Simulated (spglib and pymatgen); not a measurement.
Space group P-62m (No. 189); a = 6.982 Å, b = 6.982 Å, c = 4.394 Å, α = 90.00°, β = 90.00°, γ = 120.00°

```tsv
atom	site	symmetry	x	y	z
Yb	3g	m2m	0.4281	0.4281	0.5000
Si	2c	-6..	0.3333	0.6667	0.0000
Si	1b	-62m	0.0000	0.0000	0.5000
Ag	3f	m2m	0.0000	0.2447	0.0000
```

### Question
Expand the sites to the full conventional cell.

### Answer
9 atoms, in fractional coordinates:

```csv
atom,x,y,z
Yb,0.0000,0.5719,0.5000
Yb,0.4281,0.4281,0.5000
Yb,0.5719,0.0000,0.5000
Si,0.3333,0.6667,0.0000
Si,0.6667,0.3333,0.0000
Si,0.0000,0.0000,0.5000
Ag,0.0000,0.2447,0.0000
Ag,0.2447,0.0000,0.0000
Ag,0.7553,0.7553,0.0000
```

Coordinates from mp-16241 of the Materials Project (computed, not measured). Analysis: spglib and pymatgen, 0.01 Å.
